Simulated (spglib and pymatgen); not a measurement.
**Ga$_{3}$Te$_{3}$Br: one structure**

This cell was written in a non-standard basis with a shifted origin.

```
CELL_PARAMETERS angstrom
      9.07308    17.51009    11.48412
     12.82471   -17.49063    -5.78509
     11.06230     0.72958     0.92454
ATOMIC_POSITIONS crystal
  Br 0.18395 0.39971 0.19979
  Br 0.18395 0.56293 0.53657
  Br 0.68395 0.56293 0.44779
  Br 0.68395 0.39971 0.11101
  Ga 0.68395 0.83151 0.78248
  Ga 0.68395 0.72549 0.00412
  Ga 0.18395 0.59648 0.30097
  Ga 0.68395 0.13113 0.98286
  Ga 0.18395 0.36616 0.03129
  Ga 0.18395 0.72549 0.65512
  Ga 0.18395 0.83151 0.66472
  Ga 0.68395 0.36616 0.34661
  Ga 0.18395 0.13113 0.86510
  Ga 0.68395 0.23715 0.99246
  Ga 0.68395 0.59648 0.61629
  Ga 0.18395 0.23715 0.64346
  Te 0.18395 0.36314 0.60759
  Te 0.18395 0.03667 0.78507
  Te 0.68395 0.73194 0.49317
  Te 0.18395 0.73194 0.15317
  Te 0.68395 0.23070 0.49441
  Te 0.18395 0.59950 0.87123
  Te 0.68395 0.03667 0.25181
  Te 0.68395 0.36314 0.77635
  Te 0.18395 0.92597 0.39577
  Te 0.68395 0.92597 0.86251
  Te 0.18395 0.23070 0.15441
  Te 0.68395 0.59950 0.03999
```

Q: Determine the space group and list the independent atoms.

A: Orthorhombic, point group mmm, Pearson symbol oP28; the primitive cell holds 28 atoms. Sites, in one of the equivalent choices of origin:

Space group Pnma (No. 62); a = 11.125 Å, b = 4.117 Å, c = 19.496 Å, α = 90.00°, β = 90.00°, γ = 90.00°

| atom | site | symmetry | x | y | z |
|---|---|---|---|---|---|
| Ga | 4c | .m. | 0.1745 | 0.2500 | 0.5058 |
| Ga | 4c | .m. | 0.0589 | 0.2500 | 0.3998 |
| Ga | 4c | .m. | 0.1577 | 0.2500 | 0.8652 |
| Te | 4c | .m. | 0.2334 | 0.2500 | 0.3054 |
| Te | 4c | .m. | 0.1700 | 0.2500 | 0.0006 |
| Te | 4c | .m. | 0.0844 | 0.2500 | 0.6318 |
| Br | 4c | .m. | 0.0444 | 0.7500 | 0.1684 |

Coordinates from mp-1212718 of the Materials Project (computed, not measured). Worked out with spglib and pymatgen to 0.01 Å.
